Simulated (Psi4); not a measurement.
C3H12BN, charge +1, doublet, geometry from GFN2-xTB (a state made from the parent by changing its charge; the spin is typed, not shown lowest); Psi4 1.11 with CCSD(T)/STO-3G.

The Psi4 input:
```
memory 2 GB

molecule mol {
1 2
  B     0.700046    0.994396    1.023372
  H     1.867004    1.183488    0.766356
  H     0.552262    2.151384    0.701885
  H     0.469515    0.719895    2.139140
  C     0.314661    0.355197   -1.387441
  N     0.011229    0.016345    0.014878
  C    -1.450516    0.072086    0.209290
  C     0.476756   -1.358569    0.279683
  H    -0.176833   -0.344112   -2.064374
  H     1.387108    0.308398   -1.567260
  H    -0.034168    1.359378   -1.621105
  H    -1.707343   -0.207634    1.228763
  H    -1.950147   -0.613205   -0.476621
  H    -1.819622    1.079020    0.022969
  H    -0.001033   -2.058848   -0.406697
  H     1.555176   -1.425725    0.147731
  H     0.233843   -1.650718    1.299016
}

set basis sto-3g
set reference uhf
set cc_type df
set mp2_type df
set scf_type df

energy('ccsd(t)')
print_variables()
```

What the program printed (banner, timings and long lists left out):

```
Traceback (most recent call last):
  File "psi4", line 375, in <module>
  File "<string>", line 41, in <module>
  File "site-packages/psi4/driver/driver.py", line 461, in energy
  File "site-packages/psi4/driver/task_planner.py", line 255, in task_planner
  File "site-packages/psi4/driver/driver_util.py", line 222, in negotiate_derivative_type
  File "site-packages/psi4/driver/driver_util.py", line 344, in highest_analytic_derivative_available

psi4.driver.p4util.exceptions.MissingMethodError: Method=ccsd(t) is not available for any derivative level under conditions CC_TYPE=DF, REFERENCE=UHF, FREEZE_CORE=FALSE, QC_MODULE=(auto). See https://psicode.org/psi4manual/master/introduction.html#ss-ccsd-prt-pr. Or did you mean? ccsd(at) a-ccsd(t) ccsd(t)_l bccd(t) qcisd(t)

Printing out the relevant lines from the Psithon --> Python processed input file:
    core.set_global_option("BASIS", "sto-3g")
    core.set_global_option("REFERENCE", "uhf")
    core.set_global_option("CC_TYPE", "df")
    core.set_global_option("MP2_TYPE", "df")
    core.set_global_option("SCF_TYPE", "df")
--> energy('ccsd(t)')
    print_variables()

!----------------------------------------------------------------------------------!
!                                                                                  !
!  Method=ccsd(t) is not available for any derivative level under conditions       !
!     CC_TYPE=DF, REFERENCE=UHF, FREEZE_CORE=FALSE, QC_MODULE=(auto). See          !
!     https://psicode.org/psi4manual/master/introduction.html#ss-ccsd-prt-pr. Or   !
!     did you mean? ccsd(at) a-ccsd(t) ccsd(t)_l bccd(t) qcisd(t)                  !
!                                                                                  !
!----------------------------------------------------------------------------------!
```

The program refused the input.
